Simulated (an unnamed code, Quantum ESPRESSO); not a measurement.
# 2H-TaOSe, 1 layer in an electric field, part 4 of 6

Aim: how 2H-TaOSe, 1 layer screens a field along its normal, and what the field does to its bands.

Quantum ESPRESSO 7.5; plane-wave DFT, PBE, GBRV ultrasoft pseudopotentials; geometry and cross-check by the unnamed code with PAW datasets.

So far. Step 6 (Ground state: field 0.1 V/Å): The dipole goes from -0.0174 to 0.0049 e Å, 0.2221 e Å per V/Å. Step 7 (Potential by pp.x): The slope in the vacuum is 0.100 eV/Å for an applied 0.10 V/Å, as it should be.

### 8. Ground state: field 0.2 V/Å

The input, f2.in:

```
&control
  prefix = 'f2'
  outdir = './out'
  pseudo_dir = './pseudo'
  calculation = 'scf'
  tprnfor = .true.
  tefield = .true.
  dipfield = .true.
/
&system
  ibrav = 0
  nat = 3
  ntyp = 3
  ecutwfc = 40
  ecutrho = 200
  occupations = 'smearing'
  smearing = 'fd'
  degauss = 0.004
  edir = 3
  emaxpos = 0.97
  eopreg = 0.04
  eamp = 0.00388938
/
&electrons
  conv_thr = 1e-09
  mixing_beta = 0.4
  electron_maxstep = 120
  mixing_mode = 'plain'
  startingpot = 'file'
/
ATOMIC_SPECIES
  Se  78.9710  se_pbe_v1.uspp.F.UPF
  Ta  180.9479  ta_pbe_v1.uspp.F.UPF
  O   15.9990  o_pbe_v1.2.uspp.F.UPF
CELL_PARAMETERS angstrom
  3.21503995074146 0.00000000000000 -0.00000000000000
  -1.60751997537073 2.78430627152397 0.00000000000000
  -0.00000000000000 0.00000000000000 20.18228615200000
ATOMIC_POSITIONS crystal
  Se  0.333333333333 0.666666666667 0.430332156954
  Ta  -0.000000000000 -0.000000000000 0.519970306048
  O   0.333333333333 0.666666666667 0.570548967398
K_POINTS automatic
  12 12 1 0 0 0
```

Command:

```
$ cp -r out/f0.save out/f2.save
$ OMP_NUM_THREADS=1 mpirun -n 4 pw.x -nk 4 -in f2.in > f2.out
```

The log of the run:

```text
[banner, memory and clock lines left out]
Program PWSCF v.7.5 starts
[...]
number of electrons       =        25.00
     number of Kohn-Sham states=           17
     kinetic-energy cutoff     =      40.0000  Ry
     charge density cutoff     =     200.0000  Ry
[...]
number of k points=    74  Fermi-Dirac smearing, width (Ry)=  0.0040
[...]
Dense  grid:    58341 G-vectors     FFT dimensions: (  27,  27, 180)
[...]
The initial density is read from file :
[...]
negative rho (up, down):  9.771E-02 0.000E+00
[...]
Starting wfcs are   21 randomized atomic wfcs
[...]
negative rho (up, down):  9.772E-02 0.000E+00
[...]
estimated scf accuracy    <       0.02519658 Ry
[...]
negative rho (up, down):  9.771E-02 0.000E+00
[...]
estimated scf accuracy    <       0.29083162 Ry
[...]
negative rho (up, down):  9.770E-02 0.000E+00
[...]
estimated scf accuracy    <       0.00008336 Ry
[...]
negative rho (up, down):  9.770E-02 0.000E+00
[...]
estimated scf accuracy    <       0.00005089 Ry
[...]
negative rho (up, down):  9.771E-02 0.000E+00
[...]
estimated scf accuracy    <       0.00000421 Ry
[...]
negative rho (up, down):  9.771E-02 0.000E+00
[...]
estimated scf accuracy    <       0.00000038 Ry
[...]
negative rho (up, down):  9.771E-02 0.000E+00
[...]
estimated scf accuracy    <       0.00000006 Ry
[...]
negative rho (up, down):  9.771E-02 0.000E+00
[...]
estimated scf accuracy    <       0.00000001 Ry
[...]
negative rho (up, down):  9.771E-02 0.000E+00
[...]
estimated scf accuracy    <          4.8E-09 Ry
[...]
negative rho (up, down):  9.771E-02 0.000E+00
[...]
Computed dipole along edir(3) :
        Dipole                0.0513 Ry au,          0.1303 Debye
        Dipole field          0.0005 Ry au,
        E field amplitude [Ha a.u.]:  3.8894E-03
        Potential amp.        0.2461 Ry
        Total length         36.6134 bohr
[...]
the Fermi energy is    -0.8201 ev
!    total energy              =    -217.95707266 Ry
     estimated scf accuracy    <          4.8E-11 Ry
     smearing contrib. (-TS)   =      -0.00304618 Ry
     internal energy E=F+TS    =    -217.95402648 Ry
[...]
one-electron contribution =   -1056.99259323 Ry
     hartree contribution      =     528.84349194 Ry
     xc contribution           =     -79.25630718 Ry
     ewald contribution        =     389.45175366 Ry
     electric field correction =      -0.00037168 Ry
     convergence has been achieved in  10 iterations
     negative rho (up, down):  9.771E-02 0.000E+00
[...]
Total force =     0.002715     Total SCF correction =     0.000036
[...]
```

Read from the output:

| Item | Value |
| --- | --- |
| free energy | -2965.4570 eV |
| energy at zero smearing | -2965.4363 eV |
| Fermi energy | -0.8201 eV |
| dipole along the normal | 0.02713 e·Å |

The dipole goes from -0.0174 to 0.0271 e Å, 0.2225 e Å per V/Å.

### 9. Electrostatic potential

The input, f2.pot.in:

```
&inputpp
  prefix = 'f2'
  outdir = './out'
  filplot = 'f2.pot.dat'
  plot_num = 11
/
```

Command:

```
$ OMP_NUM_THREADS=1 mpirun -n 4 pp.x -in f2.pot.in > f2.pot.out
```

This step gave:

* slope of the potential above: 0.2000 eV/Å
* upper vacuum line continued to the top atoms, over the Fermi level: 5.366 eV
* slope of the potential below: 0.2000 eV/Å
* lower vacuum line continued to the bottom atoms, over the Fermi level: 5.348 eV

The slope in the vacuum is 0.200 eV/Å for an applied 0.20 V/Å, as it should be.

### 10. Bands along a path: field 0.2 V/Å

The input, f2.bands.in:

```
&control
  prefix = 'f2.bands'
  outdir = './out'
  pseudo_dir = './pseudo'
  calculation = 'bands'
  tefield = .true.
  dipfield = .true.
/
&system
  ibrav = 0
  nat = 3
  ntyp = 3
  ecutwfc = 40
  ecutrho = 200
  occupations = 'smearing'
  smearing = 'fd'
  degauss = 0.004
  edir = 3
  emaxpos = 0.97
  eopreg = 0.04
  eamp = 0.00388938
  nbnd = 18
/
&electrons
  conv_thr = 1e-07
  mixing_beta = 0.4
  electron_maxstep = 120
  mixing_mode = 'local-TF'
/
ATOMIC_SPECIES
  Se  78.9710  se_pbe_v1.uspp.F.UPF
  Ta  180.9479  ta_pbe_v1.uspp.F.UPF
  O   15.9990  o_pbe_v1.2.uspp.F.UPF
CELL_PARAMETERS angstrom
  3.21503995074146 0.00000000000000 -0.00000000000000
  -1.60751997537073 2.78430627152397 0.00000000000000
  -0.00000000000000 0.00000000000000 20.18228615200000
ATOMIC_POSITIONS crystal
  Se  0.333333333333 0.666666666667 0.430332156954
  Ta  -0.000000000000 -0.000000000000 0.519970306048
  O   0.333333333333 0.666666666667 0.570548967398
K_POINTS crystal_b
4
  0.0000000000 0.0000000000 0.0000000000 14
  0.5000000000 0.0000000000 0.0000000000 14
  0.3333333333 0.3333333333 0.0000000000 14
  0.0000000000 0.0000000000 0.0000000000 1
```

Command:

```
$ cp -r out/f2.save out/f2.bands.save
$ cp out/f2.xml out/f2.bands.xml
$ OMP_NUM_THREADS=1 mpirun -n 4 pw.x -nk 4 -in f2.bands.in > f2.bands.out
```

The log of the run:

```text
[banner, memory and clock lines left out]
Program PWSCF v.7.5 starts
[citation notice left out]

[...]
bravais-lattice index     =            0
     lattice parameter (alat)  =       6.0755  a.u.
     unit-cell volume          =    1219.1870 (a.u.)^3
     number of atoms/cell      =            3
     number of atomic types    =            3
     number of electrons       =        25.00
     number of Kohn-Sham states=           18
     kinetic-energy cutoff     =      40.0000  Ry
     charge density cutoff     =     200.0000  Ry
     Exchange-correlation= SLA  PW   PBE  PBE
                           (   1   4   3   4   0   0   0)

[...]
PseudoPot. # 1 for Se read from file:
     ./pseudo/se_pbe_v1.uspp.F.UPF
     Pseudo is Ultrasoft + core correction, Zval =  6.0
     Generated by new atomic code, or converted to UPF format
     Using radial grid of  877 points,  6 beta functions with:
                l(1) =   0
                l(2) =   0
                l(3) =   1
                l(4) =   1
                l(5) =   2
                l(6) =   2
     Q(r) pseudized with  8 coefficients,  rinner =    1.300   1.300   1.300
                                                       1.300   1.300

     PseudoPot. # 2 for Ta read from file:
     ./pseudo/ta_pbe_v1.uspp.F.UPF
     Pseudo is Ultrasoft + core correction, Zval = 13.0
     Generated by new atomic code, or converted to UPF format
     Using radial grid of  921 points,  7 beta functions with:
                l(1) =   0
                l(2) =   0
                l(3) =   1
                l(4) =   1
                l(5) =   2
                l(6) =   2
                l(7) =   3
     Q(r) pseudized with  6 coefficients,  rinner =    1.300   1.300   1.300
                                                       1.300   1.300   1.300
                                                       1.300

     PseudoPot. # 3 for O  read from file:
     ./pseudo/o_pbe_v1.2.uspp.F.UPF
     Pseudo is Ultrasoft + core correction, Zval =  6.0
     Generated by new atomic code, or converted to UPF format
     Using radial grid of  737 points,  5 beta functions with:
                l(1) =   0
                l(2) =   0
                l(3) =   1
                l(4) =   1
                l(5) =   2
     Q(r) pseudized with  8 coefficients,  rinner =    0.900   0.900   0.900
                                                       0.900   0.900

     atomic species   valence    mass     pseudopotential
     Se                6.00    78.97100     Se( 1.00)
     Ta               13.00   180.94790     Ta( 1.00)
     O                 6.00    15.99900     O ( 1.00)

     No symmetry found

[...]
number of k points=    43  Fermi-Dirac smearing, width (Ry)=  0.0040
[...]
Dense  grid:    58341 G-vectors     FFT dimensions: (  27,  27, 180)

     Smooth grid:    41661 G-vectors     FFT dimensions: (  25,  25, 160)

     The potential is recalculated from file :
     ./out/f2.bands.save/charge-density

     negative rho (up, down):  9.771E-02 0.000E+00

     Adding external electric field

     Computed dipole along edir(3) :
        Dipole                0.0513 Ry au,          0.1303 Debye
        Dipole field          0.0005 Ry au,

        E field amplitude [Ha a.u.]:  3.8894E-03
        Potential amp.        0.2461 Ry
        Total length         36.6134 bohr

     Starting wfcs are   21 randomized atomic wfcs

     Band Structure Calculation
     Davidson diagonalization with overlap

     ethr =  4.00E-10,  avg # of iterations = 46.3

     End of band structure calculation

          k = 0.0000 0.0000 0.0000 (  5177 PWs)   bands (ev):

   -69.4155 -35.9817 -35.6882 -35.6882 -20.0696 -14.9155  -7.1526  -6.1040
    -6.1040  -3.7724  -1.4551  -1.4551   0.4343   2.4631   2.7419   2.7419
     2.8608   2.8608

          k = 0.0357 0.0206 0.0000 (  5177 PWs)   bands (ev):

   -69.4152 -35.9805 -35.6944 -35.6895 -20.0625 -14.9017  -7.1356  -6.1262
    -6.0953  -3.7531  -1.5352  -1.4755   0.4295   2.4114   2.6627   2.7296
     2.8964   2.9552

[...]
```

Band numbers count within the set of bands kept for display. Electronic bands along the path, in eV, zero at the Fermi level; # counts the bands kept:

```
  point     #3     #4     #5     #6     #7    #8    #9   #10
      Γ  -5.28  -2.95  -0.64  -0.64   1.25  3.28  3.56  3.56
halfway  -5.01  -3.26  -2.31  -1.14   0.16  2.61  3.31  3.92
      M  -4.92  -4.61  -2.06  -1.25  -0.24  2.89  3.74  3.76
halfway  -4.74  -4.43  -2.70  -2.05   0.05  2.61  3.61  4.28
      K  -4.63  -4.48  -3.78  -2.07  -0.02  2.29  3.69  4.87
halfway  -4.99  -3.35  -2.40  -1.69   0.09  2.63  3.32  3.92
      Γ  -5.28  -2.95  -0.64  -0.64   1.25  3.28  3.56  3.56
```

Upper empty bands that drop with the field can be states of the vacuum, held by the sawtooth; they depend on the cell's width.

### 11. SCF with pw.x: field 0.3 V/Å

f3.in, as its differences from the input of step 8:

```diff
@@ -1,3 +1,3 @@
 &control
-  prefix = 'f2'
+  prefix = 'f3'
   outdir = './out'
@@ -21,3 +21,3 @@
   eopreg = 0.04
-  eamp = 0.00388938
+  eamp = 0.00583407
 /
```

Command:

```
$ cp -r out/f0.save out/f3.save
$ OMP_NUM_THREADS=1 mpirun -n 4 pw.x -nk 4 -in f3.in > f3.out
```

The log of the run:

```text
[banner, memory and clock lines left out]
Program PWSCF v.7.5 starts
[...]
number of electrons       =        25.00
     number of Kohn-Sham states=           17
     kinetic-energy cutoff     =      40.0000  Ry
     charge density cutoff     =     200.0000  Ry
[...]
number of k points=    74  Fermi-Dirac smearing, width (Ry)=  0.0040
[...]
Dense  grid:    58341 G-vectors     FFT dimensions: (  27,  27, 180)
[...]
The initial density is read from file :
[...]
negative rho (up, down):  9.771E-02 0.000E+00
[...]
Starting wfcs are   21 randomized atomic wfcs
[...]
negative rho (up, down):  9.772E-02 0.000E+00
[...]
estimated scf accuracy    <       0.05611043 Ry
[...]
negative rho (up, down):  9.770E-02 0.000E+00
[...]
estimated scf accuracy    <       0.68625072 Ry
[...]
negative rho (up, down):  9.770E-02 0.000E+00
[...]
estimated scf accuracy    <       0.00038414 Ry
[...]
negative rho (up, down):  9.770E-02 0.000E+00
[...]
estimated scf accuracy    <       0.00015799 Ry
[...]
negative rho (up, down):  9.771E-02 0.000E+00
[...]
estimated scf accuracy    <       0.00001484 Ry
[...]
negative rho (up, down):  9.771E-02 0.000E+00
[...]
estimated scf accuracy    <       0.00000132 Ry
[...]
negative rho (up, down):  9.771E-02 0.000E+00
[...]
estimated scf accuracy    <       0.00000021 Ry
[...]
negative rho (up, down):  9.771E-02 0.000E+00
[...]
estimated scf accuracy    <       0.00000005 Ry
[...]
negative rho (up, down):  9.771E-02 0.000E+00
[...]
estimated scf accuracy    <          9.4E-09 Ry
[...]
negative rho (up, down):  9.771E-02 0.000E+00
[...]
estimated scf accuracy    <          1.5E-09 Ry
[...]
negative rho (up, down):  9.771E-02 0.000E+00
[...]
Computed dipole along edir(3) :
        Dipole                0.0934 Ry au,          0.2373 Debye
        Dipole field          0.0010 Ry au,
        E field amplitude [Ha a.u.]:  5.8341E-03
        Potential amp.        0.3567 Ry
        Total length         36.6134 bohr
[...]
the Fermi energy is    -0.8251 ev
!    total energy              =    -217.95735397 Ry
     estimated scf accuracy    <          2.1E-11 Ry
     smearing contrib. (-TS)   =      -0.00304918 Ry
     internal energy E=F+TS    =    -217.95430480 Ry
[...]
one-electron contribution =   -1056.92207860 Ry
     hartree contribution      =     528.77247791 Ry
     xc contribution           =     -79.25545820 Ry
     ewald contribution        =     389.45175366 Ry
     electric field correction =      -0.00099955 Ry
     convergence has been achieved in  11 iterations
     negative rho (up, down):  9.771E-02 0.000E+00
[...]
Total force =     0.004730     Total SCF correction =     0.000029
[...]
```

This step gave:

```
free energy             : -2965.4609 eV
energy at zero smearing : -2965.4401 eV
Fermi energy            : -0.8251 eV
dipole along the normal : 0.04940 e·Å
```

The dipole goes from -0.0174 to 0.0494 e Å, 0.2226 e Å per V/Å.

### 12. Electrostatic potential

The input, f3.pot.in:

```
&inputpp
  prefix = 'f3'
  outdir = './out'
  filplot = 'f3.pot.dat'
  plot_num = 11
/
```

Command:

```
$ OMP_NUM_THREADS=1 mpirun -n 4 pp.x -in f3.pot.in > f3.pot.out
```

This step gave:

| Quantity | Value |
| --- | --- |
| slope of the potential above | 0.3000 eV/Å |
| upper vacuum line continued to the top atoms, over the Fermi level | 5.311 eV |
| slope of the potential below | 0.3000 eV/Å |
| lower vacuum line continued to the bottom atoms, over the Fermi level | 5.461 eV |

The slope in the vacuum is 0.300 eV/Å for an applied 0.30 V/Å, as it should be.

Each curve counts from the Fermi level of its own run.

The runs together. The potential energy by z:

```
z (Å)  potential at 0 V/Å (eV)  potential at 0.1 V/Å (eV)  potential at 0.2 V/Å (eV)  potential at 0.3 V/Å (eV)
    0                     5.21                       4.85                       4.48                       4.12
    1                     5.13                       4.47                       3.81                       3.16
    2                     5.13                       4.57                       4.01                       3.46
    3                     5.13                       4.67                       4.21                       3.76
    4                     5.13                       4.77                       4.41                       4.06
    5                     5.13                       4.87                       4.61                       4.35
    6                     5.11                       4.95                       4.79                       4.63
    7                     4.78                       4.71                       4.64                       4.57
    8                    -2.22                      -2.24                      -2.25                      -2.27
    9                    -13.2                      -13.2                      -13.2                      -13.2
   10                    -6.95                      -6.96                      -6.97                      -6.97
   11                    -8.63                      -8.62                      -8.62                      -8.62
   12                    0.781                      0.805                      0.830                      0.854
   13                     5.35                       5.45                       5.54                       5.64
   14                     5.47                       5.67                       5.86                       6.05
   15                     5.48                       5.77                       6.06                       6.36
   16                     5.48                       5.87                       6.26                       6.66
   17                     5.48                       5.97                       6.46                       6.96
   18                     5.48                       6.07                       6.66                       7.26
   19                     5.48                       6.17                       6.86                       7.56
   20                     5.29                       5.26                       5.23                       5.21
```

(Continued in part 5 of 6.)

[Logs are printed without paths, hosts, clocks, repeated set-up lines and the standing remarks that a program may print on its own settings, such as how far it seeks lower states.]

[Hosts, paths, dates, database ids (printed as entryN), source tags and the programs' standing remarks are cut or masked in the printed files.]

[Maps of the electrostatic potential energy from the unnamed code leave out the sawtooth potential of an applied field or a dipole correction, so their vacuum need not be flat; planar profiles and work functions include it.]
